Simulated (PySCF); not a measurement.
Gas-phase reaction: GeH₄ → GeH₂ + 2 H

Method: PySCF energies plus ideal-gas RRHO corrections (1 bar). † marks an energy on the PBE0/def2-TZVP geometry and frequencies; other levels use their own. MP2 freezes the core. Open shells (unrestricted): H (multiplicity 2); the rest are closed-shell singlets. B3LYP is the form with VWN-RPA correlation. Ge: all electrons, no relativistic terms. GeH₂: computed as isolated molecules; such fragments, hydroxides, amides, oligomers or adducts are transient or little studied in the gas. MP2 isn't extrapolated to the basis-set limit; its ΔH°(298 K) is 581.9 kJ in def2-SVP and 600.7 kJ in def2-TZVPP. The harmonic model lacks anharmonicity and excited electronic states, which grow with temperature; levels with a mode under 35 cm⁻¹ are left out.

```csv
level,"ΔE electronic, kJ","ΔH°(298 K), kJ","ΔS°(298 K), J/K","ΔG°(1400 K), kJ"
B3LYP/def2-TZVP†,632,594,232,249
MP2/def2-SVP†,619,582,232,236
MP2/def2-TZVPP†,638,601,232,255
PBE/def2-SVP,622,586,232,241
PBE/def2-TZVP†,621,583,232,238
LDA/def2-TZVP†,698,661,232,315
ωB97M-V/def2-TZVP†,636,598,232,253
ωB97X-V/def2-TZVP†,647,610,232,264
```
ΔH° is lowest at MP2/def2-SVP† and highest at LDA/def2-TZVP†. No reference value is set beside these.
